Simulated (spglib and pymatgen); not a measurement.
# FeHO2 in Pnma

Space group Pnma (No. 62); a = 9.967 Å, b = 3.031 Å, c = 4.604 Å, α = β = γ = 90.00°

```tsv
atom	site	symmetry	x	y	z
Fe	4c	.m.	0.3568	0.2500	0.0574
H	4c	.m.	0.0899	0.2500	0.0992
O	4c	.m.	0.0559	0.2500	0.3021
O	4c	.m.	0.1952	0.2500	0.8069
```

Q: Decompose the zone-centre vibrations into irreducible representations and say which are IR or Raman active.

A: Point group mmm, 16 atoms in the primitive cell, 48 modes. Γ = 8Ag + 4B1g + 8B2g + 4B3g + 4Au + 8B1u + 4B2u + 8B3u. Acoustic: B1u + B2u + B3u. IR active: 7B1u + 3B2u + 7B3u. Raman active: 8Ag + 4B1g + 8B2g + 4B3g. Silent: 4Au. (Labels as in phonopy's character tables, standard setting.)

Q: Can this crystal be polar, piezoelectric or chiral, and how many independent tensor components has it?

A: 
```
Quantity                                                                                Value
------------------------  -------------------------------------------------------------------
Point group                                                                               mmm
Centre of inversion                                                                       yes
Chiral (Sohncke) group                                                                     no
Spontaneous polarisation                                                            forbidden
Dielectric tensor                                       3 independent; non-zero ε11, ε22, ε33
Piezoelectric tensor                                                                 all zero
Elastic tensor            9 independent; non-zero C11, C12, C13, C22, C23, C33, C44, C55, C66
```

(Cartesian frame: a along x, b in the xy plane; Voigt indices.)

Coordinates from mp-605437 of the Materials Project (computed, not measured). Worked out with spglib and pymatgen to 0.01 Å.
